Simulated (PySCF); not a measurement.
Gas-phase reaction: GaH3 + C5H8 (cyclic) → Ga(CH3)3 + C2H2 (acetylene)

Method: PySCF energies plus ideal-gas RRHO corrections (1 bar). † marks an energy on the PBE0/def2-TZVP geometry and frequencies. MP2 and CCSD(T) freeze the core. All species are closed-shell singlets. B3LYP is the form with VWN-RPA correlation. Ga: all electrons, no relativistic terms. GaH3: computed as isolated molecules; such fragments, hydroxides, amides, oligomers or adducts are transient or little studied in the gas. MP2 isn't extrapolated to the basis-set limit. CCSD(T) isn't extrapolated to the basis-set limit.

CCSD(T)/def2-SVP† gives ΔH°(298 K) = 77 kJ.

What do HF/def2-TZVP†, B3LYP/def2-TZVP†, MP2/def2-SVP† give?

HF/def2-TZVP†: 54 kJ; B3LYP/def2-TZVP†: 35 kJ; MP2/def2-SVP†: 65 kJ. For scale, ΔH°(298 K) is 77 kJ at this level, 48 kJ at ωB97M-V/def2-TZVP†, and runs from 18 to 97 kJ over the 17 levels computed.
